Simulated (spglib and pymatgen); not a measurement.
Lu(SiRu)2: one structure

Space group I4/mmm (No. 139); a = 4.1443 Å, b = 4.1443 Å, c = 9.3782 Å, α = 90.00°, β = 90.00°, γ = 90.00°

```csv
atom,site,symmetry,x,y,z
Lu,2a,4/mmm,0.0000,0.0000,0.0000
Si,4e,4mm,0.0000,0.0000,0.3694
Ru,4d,-4m2,0.0000,0.5000,0.2500
```

**Question.** Compute the powder pattern for neutron radiation (λ = 1.5401 Å).

**Answer.** Simulated powder pattern, neutron, λ = 1.5401 Å (kinematic, ideal powder, no thermal factors, coherent scattering alone; the 30 strongest lines at most, above 1 %, up to 2θ = 90°):

```csv
2θ (°),I/Imax (%),hkl
18.90,11,(002)
23.44,1.3,(101)
35.94,44,(103)
36.10,100,(112)
38.35,8.9,(004)
43.63,73,(200)
47.94,7.8,(202)
49.75,30,(114)
53.57,17,(105)
57.77,39,(213)
59.47,17,(204)
63.41,40,(220)
66.82,4.7,(222)
67.89,44,(116)
71.48,22,(215)
75.10,14,(303)
75.19,62,(312)
76.21,1.9,(206)
76.59,12,(224)
82.13,14,(008)
84.62,29,(314)
87.63,8.8,(305)
```

The structure is the DFT-relaxed one (GGA, GGA+U or r2SCAN) of Materials Project entry mp-10453. Analysis: spglib and pymatgen, 0.01 Å.
